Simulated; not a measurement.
Species: C3H4O, SMILES `C=CC=O` (C–C–C–O torsion 180°) (charge 0, multiplicity 1), formula C₃H₄O.

Problem. How many basis functions does frozen-core CCSD(T)/cc-pVTZ // PBE0-D3(BJ)/def2-TZVP use, how many core orbitals are frozen, and how many electrons are correlated?

Solution. 176 basis functions and 4 frozen orbitals, which leaves 22 correlated electrons. Core time is of the order of seconds.
